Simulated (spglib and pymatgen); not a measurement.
# NaLuO$_{2}$: a form to analyse

```cif
data_Lu4Na4O8
_chemical_formula_sum 'Na4 Lu4 O8'
_space_group_name_H-M_alt 'I41/amd :1'
_space_group_IT_number 141
_space_group_name_Hall 'I 4bw 2bw -1bw'
_cell_length_a 4.53371
_cell_length_b 4.53371
_cell_length_c 10.12085
_cell_angle_alpha 90.000
_cell_angle_beta 90.000
_cell_angle_gamma 90.000
loop_
_atom_site_label
_atom_site_type_symbol
_atom_site_symmetry_multiplicity
_atom_site_Wyckoff_symbol
_atom_site_fract_x
_atom_site_fract_y
_atom_site_fract_z
_atom_site_occupancy
Na1 Na 4 b 0.00000 0.00000 0.50000 1
Lu1 Lu 4 a 0.00000 0.00000 0.00000 1
O1 O 8 e 0.00000 0.00000 0.22017 1
```

Problem. With the formal charges Na +1, Lu +3, O -2, give the electrostatic site potentials and the Ewald energy per formula unit.

Solution. Ewald energy -96.06 eV per NaLuO2 (-9268 kJ/mol). Potentials: Na (4b) -12.97 V, Lu (4a) -30.28 V, O (8e) 22.08 V (zero of potential: the cell average). This is the point-charge term alone, without repulsion, polarisation or covalency.

Structure: Materials Project mp-754043, relaxed with DFT. Analysis: spglib and pymatgen, 0.01 Å.
